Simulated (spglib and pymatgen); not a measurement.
Sn$_{4}$Pd in Ccce

Space group Ccce, origin choice 1 (No. 68); a = 6.465 Å, b = 11.609 Å, c = 6.445 Å, α = β = γ = 90.00°

```tsv
atom	site	symmetry	x	y	z
Sn	16i	1	0.3291	0.1262	0.3303
Pd	4b	222	0.5000	0.5000	0.5000
```

Generate every atomic position in the conventional cell.

20 atoms, in fractional coordinates:

```tsv
atom	x	y	z
Sn	0.1709	0.1262	0.8303
Sn	0.1709	0.3738	0.3303
Sn	0.1709	0.6262	0.6697
Sn	0.1709	0.8738	0.1697
Sn	0.3291	0.1262	0.3303
Sn	0.3291	0.3738	0.8303
Sn	0.3291	0.6262	0.1697
Sn	0.3291	0.8738	0.6697
Sn	0.6709	0.1262	0.6697
Sn	0.6709	0.3738	0.1697
Sn	0.6709	0.6262	0.8303
Sn	0.6709	0.8738	0.3303
Sn	0.8291	0.1262	0.1697
Sn	0.8291	0.3738	0.6697
Sn	0.8291	0.6262	0.3303
Sn	0.8291	0.8738	0.8303
Pd	0.0000	0.0000	0.5000
Pd	0.0000	0.5000	0.0000
Pd	0.5000	0.0000	0.0000
Pd	0.5000	0.5000	0.5000
```

Structure: Materials Project mp-2128, relaxed with DFT. Worked out with spglib and pymatgen to 0.01 Å.
